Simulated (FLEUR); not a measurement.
# Short convergence ladders for Si (R-3m, 2 atoms in the cell)

```xyz
2
Lattice="0.0000 2.7074 2.7074 2.7074 0.0000 2.7074 2.7074 2.7074 0.0000" Properties=species:S:1:pos:R:3 pbc="T T T"
Si     0.0289     0.0289     0.0289
Si     1.3537     1.3537     1.3537
```

Base method: PBEsol, all-electron FLAPW (FLEUR), scalar-relativistic valence run with FLEUR.

Base settings: Kmax = 4 1/bohr; GmaxXC = 12 1/bohr; xcFunctional = PBEs; jspins = 1; l_soc = F; mode = hist; fermiSmearingEnergy = 0.00036749 Htr; mesh (inpgen div1-3) = 4 4 4; inpgen gamma flag = true; Gmax = 12 1/bohr.

Core times come from one kind of shared machine, to one figure; runs under 30 s give none.

**Shifted k-point meshes**

In this ladder: kpt_gamma = false.

Only quantities that move along the ladder and can be compared are tabulated.

| kpt_div | free energy less the last step's (meV/atom) | core time / last (rough) |
|---|---|---|
| 2 2 2 | 89.36 | – |
| 4 4 4 | 2.34 | – |
| 6 6 6 | 0.35 | – |
| 8 8 8 | 0.10 | 0.1 |
| 10 10 10 | 0.03 | 0.2 |
| 12 12 12 | 0.01 | 0.3 |
| 14 14 14 | 0.00 | 0.6 |
| 18 18 18 | 0.00 | 1 |
| 20 20 20 | 0.00 | 1 |

Coarsest kpt_div that holds the free energy within 2 meV/atom of the last step, with all finer ones: 6 6 6; the step before is off by 2.3 meV/atom.

**The width of Fermi-Dirac smearing**

The mesh stays at the base's, so the ladder's end is converged at best in this setting alone.

Only quantities that move along the ladder and can be compared are tabulated.

```tsv
fermiSmearingEnergy	free energy less the last step's (meV/atom)
0.0367493 Htr	-522.03
0.0183747 Htr	-89.05
0.00734986 Htr	-7.83
0.00367493 Htr	-1.42
0.00073499 Htr	0.00
```

Widest fermiSmearingEnergy that holds the free energy within 5 meV/atom of the last step, with all finer ones: 0.00367493 Htr; the step before is off by 7.8 meV/atom.

On the base run: the starting cell has typed, rounded lattice constants, without a prior relaxation at this level. Its lattice was rescaled by up to half a per cent. One atom was moved a little off its site on purpose. Values depend on the basis (sphere radii, cutoffs, local orbitals), which need not be converged.
